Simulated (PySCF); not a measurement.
A structure optimised at PBE-D3(BJ)/def2-SVP, used in a PySCF frequency run:

```
Hf
O 1 1.7639
Cl 1 2.3724 2 108.65
Cl 1 2.3724 2 108.65 3 -125.92
```

Question: Write its SMILES, formula and point group.

Answer: [O]=[Hf]([Cl])[Cl], Cl2HfO, Cs

Question: What are its rotational constants (standard atomic weights)?

Answer: 3.5492, 1.6598, 1.2439 GHz
